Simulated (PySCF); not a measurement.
Gas-phase reaction: 2 Ga(CH3)2NH2 ⇌ 2 GaH + 6 H2 + N2 + C4H2

Method: PySCF energies plus ideal-gas RRHO corrections (1 bar). † marks an energy on the PBE0/def2-TZVP geometry and frequencies; other levels use their own. MP2 freezes the core. 6-31G* has spherical d functions here. All species are closed-shell singlets. B3LYP is the form with VWN-RPA correlation. Ga: all electrons, no relativistic terms. Ga(CH3)2NH2, GaH: computed as isolated molecules; such fragments, hydroxides, amides, oligomers or adducts are transient or little studied in the gas. MP2 isn't extrapolated to the basis-set limit.

LDA/def2-TZVP† gives ΔH°(298 K) = 1296 kJ.

What do MP2/def2-TZVPP†, B3LYP/6-31G*, B3LYP/def2-TZVP† give?

MP2/def2-TZVPP†: 1063 kJ; B3LYP/6-31G*: 909 kJ; B3LYP/def2-TZVP†: 908 kJ. For scale, ΔH°(298 K) is 1296 kJ at this level, 1021 kJ at ωB97M-V/def2-TZVP†, and runs from 792 to 1296 kJ over the 18 levels computed.
